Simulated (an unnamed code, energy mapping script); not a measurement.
# Spin model of FeCl from collinear orders, part 3 of 3

Aim: the exchange couplings of FeCl from the energies of a few collinear orders, and the ordering temperature that they give.

LDA with U = 5.4 eV on Fe d, ortho-atomic projectors, cold occupations, SCF threshold 1e-05 eV, D3(BJ) dispersion; plane waves, U on orthogonalised atomic orbitals unless named otherwise, collinear spin, no spin–orbit coupling.

So far. Step 9 (Order 7: parallel, cell D of 6 atoms): The run ends ferromagnetic. For each magnetic atom its energy differs from the parallel run of the first cell by 0.00 meV, an error that one common reference would have brought in. Step 10 (Order 8: uncompensated ++−, cell D of 6 atoms): The run ends ferrimagnetic, 11.36 meV a magnetic atom below the parallel order of its cell.

## (11) Order 9: parallel, cell E of 6 atoms

The parallel order again, as the reference for this cell.

This run holds the same structure in another cell (c 8.978 → 9.835 Å, α 102.9 → 90.0°, β 102.9 → 90.0°, γ 90.0 → 120.0°).

Contents of input.yaml:

```yaml
crystal:
  lattice:
    - [0.0, 2.839141712, 2.839141712]
    - [-2.839141712, 0.0, -2.839141712]
    - [-5.678283424, -5.678283424, 5.678283424]
  atoms:
    - { symbol: Fe, position: [0.333333333, 0.666666667, 0.916666667], spin: 4.0 }
    - { symbol: Fe, position: [0.666666667, 0.333333333, 0.583333333], spin: 4.0 }
    - { symbol: Fe, position: [0.0, 0.0, 0.25], spin: 4.0 }
    - { symbol: Cl, position: [0.0, 0.0, 0.0] }
    - { symbol: Cl, position: [0.333333333, 0.666666667, 0.666666667] }
    - { symbol: Cl, position: [0.666666667, 0.333333333, 0.333333333] }
magnetization:
  spin_polarized: true
kpoints:
  mp_grid: { grid: [7, 7, 3] }
hamiltonian:
  xc: lda
  hubbard:
    sites:
      - { species: Fe, l: d, u_eff: 5.4 }
      - { site: 0, l: d, u_eff: 5.4, starting_ns: [{ spin: up, occupation_matrix: fe1_major }, { spin: down, occupation_matrix: fe1_minor }] }
      - { site: 1, l: d, u_eff: 5.4, starting_ns: [{ spin: up, occupation_matrix: fe1_major }, { spin: down, occupation_matrix: fe1_minor }] }
      - { site: 2, l: d, u_eff: 5.4, starting_ns: [{ spin: up, occupation_matrix: fe1_major }, { spin: down, occupation_matrix: fe1_minor }] }
    projectors: ortho-atomic
    occupation_matrices:
      fe1_major:
        matrix:
          - [0.987, 0.0, 0.0, 0.0, 0.0]
          - [0.0, 0.987, 0.0, 0.0, 0.0]
          - [0.0, 0.0, 0.987, 0.0, 0.0]
          - [0.0, 0.0, 0.0, 0.987, 0.0]
          - [0.0, 0.0, 0.0, 0.0, 0.987]
      fe1_minor:
        matrix:
          - [0.968, 0.0, 0.0, 0.0, 0.0]
          - [0.0, 0.031, 0.0, 0.0, 0.0]
          - [0.0, 0.0, 0.031, 0.0, 0.0]
          - [0.0, 0.0, 0.0, 0.968, 0.0]
          - [0.0, 0.0, 0.0, 0.0, 0.031]
  dispersion: d3bj
scf:
  occupations: { method: cold, width: 0.05 }
  convergence: { dr2_threshold: 1.0e-05 }
output:
  eigenvalues: true
```

On the command line:

```console
$ dft run input.yaml --threads 4 --pin off --max-ram 8192MiB --backend cpu --events-out ev --progress --plain --runs-dir out
```

Numbers of over 12 decimals in the logs are rounded to 6 here.

Output:

```text
[...]
Crystal: 6 atoms, lattice volume = 137.313 Å³
Basis set: ecut = 420 eV, 2685 PW (Γ)
Bands: 49, of which v1, the nominal top of the filled ones, is band 35 counted from 1 (34 counted from 0)
Symmetry: 18 space group operations
[...]
k-points: 20 of 147 (time reversal used)
[...]
Starting moments: Σ|m| = 12 μB on 3 of 6 sites
[...]
k-point 0 ↑: bands = [... 31 lower, 3.4034, 4.5308, 4.5308, 4.5308, 4.5308, 4.9303, 4.9303, 4.9303, ... 10 higher]
  k-point 1 ↑: bands = [... 31 lower, 3.9316, 4.3723, 4.3723, 4.5617, 4.7294, 4.7294, 4.8770, 4.8770, ... 10 higher]
  k-point 2 ↑: bands = [... 31 lower, 3.4383, 4.0983, 4.2346, 4.4528, 4.4741, 4.6169, 4.7968, 4.8623, ... 10 higher]
  k-point 19 ↓: bands = [... 31 lower, 9.1074, 9.2876, 10.5459, 10.5842, 10.6811, 10.8629, 10.8760, 10.9263, ... 10 higher]
Occupation matrices written to <dir>
[key lines of the parts left out:]
SCF converged after 12 iterations
Magnetization: 9.0000 μB (39.0000 up, 30.0000 down)
Free energy (F): -16387.269236 eV
Fermi energy:    5.820964 eV
```

Elapsed: 9.5 s, on 4 threads of Arm Neoverse V2, shared host; peak memory 0.53 GiB; 36 s of CPU time.

The run ends ferromagnetic. For each magnetic atom its energy differs from the parallel run of the first cell by 0.02 meV, an error that one common reference would have brought in.

## (12) Uncompensated ++− start in cell E (6 atoms)

This order reverses 4 of the 12 neighbours at 4.01 Å, 4 of the 6 neighbours at 5.68 Å and 12 of the 24 neighbours at 6.95 Å, counted for an average magnetic atom.

Edit input.yaml of step 11 so:

```diff
@@ -8,3 +8,3 @@
     - { symbol: Fe, position: [0.666666667, 0.333333333, 0.583333333], spin: 4.0 }
-    - { symbol: Fe, position: [0.0, 0.0, 0.25], spin: 4.0 }
+    - { symbol: Fe, position: [0.0, 0.0, 0.25], spin: -4.0 }
     - { symbol: Cl, position: [0.0, 0.0, 0.0] }
@@ -23,3 +23,3 @@
       - { site: 1, l: d, u_eff: 5.4, starting_ns: [{ spin: up, occupation_matrix: fe1_major }, { spin: down, occupation_matrix: fe1_minor }] }
-      - { site: 2, l: d, u_eff: 5.4, starting_ns: [{ spin: up, occupation_matrix: fe1_major }, { spin: down, occupation_matrix: fe1_minor }] }
+      - { site: 2, l: d, u_eff: 5.4, starting_ns: [{ spin: up, occupation_matrix: fe1_minor }, { spin: down, occupation_matrix: fe1_major }] }
     projectors: ortho-atomic
```

Output:

```text
[...]
Crystal: 6 atoms, lattice volume = 137.313 Å³
Basis set: ecut = 420 eV, 2685 PW (Γ)
Bands: 49, of which v1, the nominal top of the filled ones, is band 35 counted from 1 (34 counted from 0)
Symmetry: 6 space group operations
[...]
k-points: 20 of 147 (time reversal used)
[...]
Starting moments: Σ|m| = 12 μB on 3 of 6 sites
[...]
k-point 0 ↑: bands = [... 31 lower, 4.4745, 4.7538, 4.7538, 5.3607, 5.3607, 6.1707, 8.2130, 8.5413, ... 10 higher]
  k-point 1 ↑: bands = [... 31 lower, 4.3905, 4.7032, 4.7032, 5.3774, 5.3774, 6.6057, 7.5383, 8.7900, ... 10 higher]
  k-point 2 ↑: bands = [... 31 lower, 4.3226, 4.5031, 4.6530, 5.3515, 5.3805, 6.8053, 8.6855, 9.0174, ... 10 higher]
  k-point 19 ↓: bands = [... 31 lower, 5.4776, 5.5588, 9.0252, 9.3442, 9.8886, 10.3297, 10.5510, 10.7929, ... 10 higher]
Occupation matrices written to <dir>
[key lines of the parts left out:]
SCF converged after 12 iterations
Magnetization: 3.0000 μB (36.0000 up, 33.0000 down)
Free energy (F): -16387.296123 eV
Fermi energy:    5.904766 eV
```

It took 9.8 s on 4 threads; peak memory 0.54 GiB.

The run ends ferrimagnetic, 8.96 meV a magnetic atom below the parallel order of its cell.

## (13) The fit

Each energy difference is a sum of couplings weighted by the pairs that the order reverses. A few near shells are fitted to the differences by least squares. Energies are those extrapolated to zero occupation width, not the free energies F.

The orders side by side; each is measured from the parallel order in the same cell and on the same mesh:

```
                      order  atoms  energy (meV a magnetic atom)  moments (μB)  moments kept as typed  opposed neighbours at 4.01, 5.68, 6.95 Å
         parallel in cell A      4                          0.00          2.71                    yes                                   0, 0, 0
   compensated +− in cell A      4                        -16.97          2.70                    yes                                  8, 0, 16
         parallel in cell B      4                          0.00          2.71                    yes                                   0, 0, 0
   compensated +− in cell B      4                        -13.58          2.70                    yes                                  6, 6, 12
         parallel in cell C      6                          0.00          2.71                    yes                                   0, 0, 0
uncompensated ++− in cell C      6                        -14.69  2.69 to 2.70                    yes                             6.67, 2.67, 8
         parallel in cell D      6                          0.00          2.71                    yes                                   0, 0, 0
uncompensated ++− in cell D      6                        -11.36  2.70 to 2.70                    yes                            5.33, 1.33, 16
         parallel in cell E      6                          0.00          2.71                    yes                                   0, 0, 0
uncompensated ++− in cell E      6                         -8.96          2.70                    yes                                  4, 4, 12
```

Fitted to E = −Σ J e·e over ordered pairs of unit vectors (J > 0 favours parallel moments):

```
 pair  distance (Å)  neighbours  J (meV)
Fe–Fe          4.01          12    -1.09
Fe–Fe          5.68           6  -0.0718
Fe–Fe          6.95          24   0.0142
```

A numerical setting here is looser than careful runs use (SCF threshold 1e-05 eV); how much that matters here was not tested apart from the other changes.

The first set of runs (PBE+U (4.5 eV)) serves for comparison.

```
                           quantity  this set  first set
                   J at 4.01 Å, meV     -1.09      -1.40
                   J at 5.68 Å, meV   -0.0718    -0.0835
                   J at 6.95 Å, meV    0.0142     0.0104
ordering temperature, mean field, K      33.5       42.6
 heat-capacity peak, Monte Carlo, K      12.4       15.8
```

The coupling that led in the first set goes from -1.40 to -1.09 meV.

[Logs and program files are shortened in this print: banners, set-up blocks, solver, clock and traceback lines can be left out without a mark of their own.]

[Logs are printed without paths, hosts, clocks, repeated set-up lines and the standing remarks that a program may print on its own settings, such as how far it seeks lower states.]

[Hosts, paths, dates, database ids (printed as entryN), source tags and the programs' standing remarks are cut or masked in the printed files.]

[Where a cell is said to come from a database of computed structures, the database is the Materials Project.]
